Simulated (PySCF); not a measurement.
Gas-phase reaction: C6H6 + 3 C4H6 (butadiene) = 6 C3H4 (propyne)

Energies from PySCF (xtb for GFN2), thermal terms from the rigid-rotor harmonic-oscillator model, ideal gas at 1 bar. 'Table' is the NASA 1993 thermochemical table (part measured, part estimated). † marks an energy on the PBE0/def2-TZVP geometry and frequencies; other levels use their own. CCSD(T) freezes the core. 6-31G* has spherical d functions here. All species are closed-shell singlets. B3LYP is the form with VWN-RPA correlation. CCSD(T) isn't extrapolated to the basis-set limit. The harmonic model lacks anharmonicity and excited electronic states, which grow with temperature; levels with a mode under 35 cm⁻¹ are left out. Internal rotation in C4H6 (butadiene) is treated as a harmonic vibration of one conformer, which makes the entropy rough.

ΔH° and ΔS° at 298 K: table 694 kJ, 385 J/K; B3LYP/6-31G* 764 kJ, 389 J/K; CCSD(T)/def2-SVP† 731 kJ, 382 J/K; GFN2-xTB 602 kJ, 388 J/K.

With the heat capacities included, give log10 K at 500, 800, 1400, 1800, 2000 K for each.


| T (K) | table | B3LYP/6-31G* | CCSD(T)/def2-SVP† | GFN2-xTB |
|---|---|---|---|---|
| 500 | -52.3 | -59.2 | -56.2 | -42.4 |
| 800 | -25.0 | -28.9 | -27.3 | -18.6 |
| 1400 | -6.0 | -7.5 | -6.8 | -1.8 |
| 1800 | -0.5 | -1.3 | -0.9 | 3.0 |
| 2000 | 1.4 | 0.8 | 1.2 | 4.7 |
Ten kJ in ΔG° is worth 1.04 decades in K at 500 K and 0.26 at 2000 K. Holding ΔH° and ΔS° at their 298 K values would give 2.0 (table), 0.4 (B3LYP/6-31G*), 0.9 (CCSD(T)/def2-SVP†) at 2000 K.
